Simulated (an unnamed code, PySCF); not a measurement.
HfOCl₂, SMILES [O]=[Hf]([Cl])[Cl], multiplicity 1. Atoms are numbered in the order given.

```xyz
4

Hf    -0.4041    -0.3071     0.0000
O      0.1871    -1.9613     0.0000
Cl     0.1529     0.7913    -2.0375
Cl     0.1529     0.7913     2.0375
```
Charge 0, spin multiplicity 1.

The structure is a stationary point at B3LYP-D3(BJ)/def2-SVP. The multiplicity is an assumed one; other spin states were not compared. The def2 effective core potentials stand for the cores of Hf; spin–orbit coupling is left out.

Two levels are set side by side: PBE-D3(BJ)/def2-SVP (unnamed code) and B3LYP-D3(BJ)/def2-SVP (unnamed code). Each level has its own optimised geometry; the coordinates shown are those of the second. Frequencies come from the Hessian of PySCF at each geometry. Differences are taken from unrounded values.

| quantity | B3LYP-D3(BJ) | PBE-D3(BJ) | PBE-D3(BJ) minus B3LYP-D3(BJ) |
|---|---|---|---|
| mean bond length (Å) | 2.173 | 2.170 | -0.003 |
| bond Hf1–O2 (Å) | 1.757 | 1.764 | 0.007 |
| bond Hf1–Cl3 (Å) | 2.381 | 2.372 | -0.008 |
| bond Hf1–Cl4 (Å) | 2.381 | 2.372 | -0.008 |
| highest harmonic wavenumber (cm⁻¹) | 939 | 910 | -29 |
| mean harmonic wavenumber (cm⁻¹) | 343 | 339 | -4 |
| zero-point energy (kcal/mol) | 2.95 | 2.91 | -0.04 |
